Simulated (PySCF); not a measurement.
Ge2H5, SMILES [GeH2][GeH3], multiplicity 2. Geometry optimised at PBE-D3(BJ)/def2-TZVP. The isomer is the one that the SMILES or the coordinates give; other isomers of the formula were not compared.

Computed equilibrium geometry at PBE-D3(BJ)/def2-TZVP (PySCF confirms it by a frequency run) as Cartesian coordinates in Å, and its point group:
point group Cs.
```xyz
7

Ge     1.2398    -0.0477     0.0000
Ge    -1.1940     0.0085     0.0000
H      1.8631     0.6137    -1.2636
H      1.8631     0.6137     1.2636
H     -1.7249    -0.7172     1.2582
H     -1.7249    -0.7172    -1.2582
H     -1.7402     1.4614     0.0000
```
Charge 0, spin multiplicity 2.
